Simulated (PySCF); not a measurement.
Gas-phase reaction: C₂F₆ ⇌ 2 CF + 2 F₂

Computed with PySCF (xtb for GFN2) and rigid-rotor harmonic-oscillator thermochemistry at 1 bar. † marks an energy on the PBE0/def2-TZVP geometry and frequencies; other levels use their own. CCSD(T) freezes the core. 6-31G* has spherical d functions here. Open shells (unrestricted): CF (multiplicity 2); the rest are closed-shell singlets. GFN2 has no spin-polarisation term. Spin-orbit splitting is ignored; it lowers the true energy and changes the entropy of CF. B3LYP is the form with VWN-RPA correlation. CCSD(T) isn't extrapolated to the basis-set limit.

```json
[
 {"level": "B3LYP/6-31G*", "ΔH°(298 K), kJ": "1827"},
 {"level": "B3LYP/def2-TZVP†", "ΔH°(298 K), kJ": "1780"},
 {"level": "BLYP/def2-TZVP†", "ΔH°(298 K), kJ": "1694"},
 {"level": "CCSD(T)/def2-SVP†", "ΔH°(298 K), kJ": "…"},
 {"level": "GFN2-xTB", "ΔH°(298 K), kJ": "1857"},
 {"level": "HF/def2-TZVP†", "ΔH°(298 K), kJ": "…"},
 {"level": "M06-2X/def2-TZVP†", "ΔH°(298 K), kJ": "1898"},
 {"level": "PBE0/def2-TZVP", "ΔH°(298 K), kJ": "…"},
 {"level": "LDA/def2-TZVP†", "ΔH°(298 K), kJ": "…"},
 {"level": "ωB97M-V/def2-TZVP†", "ΔH°(298 K), kJ": "1850"},
 {"level": "ωB97X-V/def2-TZVP†", "ΔH°(298 K), kJ": "1848"}
]
```

Problem. Complete the blanks.

Solution. 
- CCSD(T)/def2-SVP†, ΔH°(298 K), kJ: 1843
- HF/def2-TZVP†, ΔH°(298 K), kJ: 1752
- PBE0/def2-TZVP, ΔH°(298 K), kJ: 1867
- LDA/def2-TZVP†, ΔH°(298 K), kJ: 2059
